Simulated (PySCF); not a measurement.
Gas-phase reaction: 3 C₃H₄ (propyne) → C₆H₆ + C₃H₆ (cyclic)

Computed with PySCF and rigid-rotor harmonic-oscillator thermochemistry at 1 bar. The comparison is the NASA 1993 polynomial table, which mixes measured and estimated data. † marks an energy on the PBE0/def2-TZVP geometry and frequencies; other levels use their own. 6-31G* has spherical d functions here. All species are closed-shell singlets. B3LYP is the form with VWN-RPA correlation. The harmonic model lacks anharmonicity and excited electronic states, which grow with temperature; levels with a mode under 35 cm⁻¹ are left out.

log10 K (1 bar standard state):

```json
[
 {"T (K)": "600", "table": "23.5", "B3LYP/6-31G*": "27.2", "B3LYP/def2-TZVP†": "22.9", "BLYP/def2-TZVP†": "19.8", "HF/6-31G*": "24.0"},
 {"T (K)": "1000", "table": "8.8", "B3LYP/6-31G*": "10.9", "B3LYP/def2-TZVP†": "8.5", "BLYP/def2-TZVP†": "6.6", "HF/6-31G*": "9.2"},
 {"T (K)": "1200", "table": "5.1", "B3LYP/6-31G*": "6.9", "B3LYP/def2-TZVP†": "4.9", "BLYP/def2-TZVP†": "3.3", "HF/6-31G*": "5.5"},
 {"T (K)": "1800", "table": "-0.9", "B3LYP/6-31G*": "0.2", "B3LYP/def2-TZVP†": "-1.0", "BLYP/def2-TZVP†": "-2.1", "HF/6-31G*": "-0.6"},
 {"T (K)": "2500", "table": "-4.2", "B3LYP/6-31G*": "-3.4", "B3LYP/def2-TZVP†": "-4.3", "BLYP/def2-TZVP†": "-5.0", "HF/6-31G*": "-3.9"}
]
```
Ten kJ in ΔG° is worth 0.87 decades in K at 600 K and 0.21 at 2500 K.
